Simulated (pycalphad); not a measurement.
Freezing of Ti-Mn alloys with rising Mn

All values are pycalphad results on the COST 507 light-alloy database (1999) (1 atm), not direct measurements. The database dates from 1999; later assessments differ in places, in temperatures and in the compounds included. Amounts are mole fractions of atoms.

Scheil-Gulliver runs (no diffusion in the solid, steps of 4 K) beside full equilibrium.

| alloy | liquidus (°C) | Scheil, half solid (°C) | Scheil, 80 % solid (°C) | Scheil, invariant end (°C) | liquid left at that end | equilibrium solidus (°C) |
|---|---|---|---|---|---|---|
| Ti-13.88Mn (wt.%) | ? | ? | ? | 1182 | ? | ? |
| Ti-27.27Mn (wt.%) | 1341 | 1248 | at the invariant end | 1182 | 0.26 | 1219 |
| Ti-52.68Mn (wt.%) | 1271 | 1211 | at the invariant end | 1182 | 0.37 | 1182 |

Problem. Fill in the missing entries.

Solution. 
- Ti-13.88Mn (wt.%), liquidus (°C): 1508
- Ti-13.88Mn (wt.%), Scheil, half solid (°C): 1438
- Ti-13.88Mn (wt.%), Scheil, 80 % solid (°C): 1317
- Ti-13.88Mn (wt.%), liquid left at that end: 0.06
- Ti-13.88Mn (wt.%), equilibrium solidus (°C): 1371
